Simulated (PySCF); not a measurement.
Gas-phase reaction: GaHCl2 → GaH + Cl2

Energies from PySCF (xtb for GFN2), thermal terms from the rigid-rotor harmonic-oscillator model, ideal gas at 1 bar. † marks an energy on the PBE0/def2-TZVP geometry and frequencies; other levels use their own. 6-31G* has spherical d functions here. All species are closed-shell singlets. B3LYP is the form with VWN-RPA correlation. Ga: all electrons, no relativistic terms. GaHCl2, GaH: computed as isolated molecules; such fragments, hydroxides, amides, oligomers or adducts are transient or little studied in the gas.

B3LYP/6-31G* gives ΔH°(298 K) = 455 kJ.

Task: What do PBE0/def2-QZVP†, r2SCAN/def2-TZVP†, GFN2-xTB give?

Result: PBE0/def2-QZVP†: 478 kJ; r2SCAN/def2-TZVP†: 504 kJ; GFN2-xTB: 433 kJ. For scale, ΔH°(298 K) is 455 kJ at this level, 476 kJ at ωB97M-V/def2-TZVP†, and runs from 424 to 545 kJ over the 20 levels computed († marks an energy on the PBE0/def2-TZVP geometry).
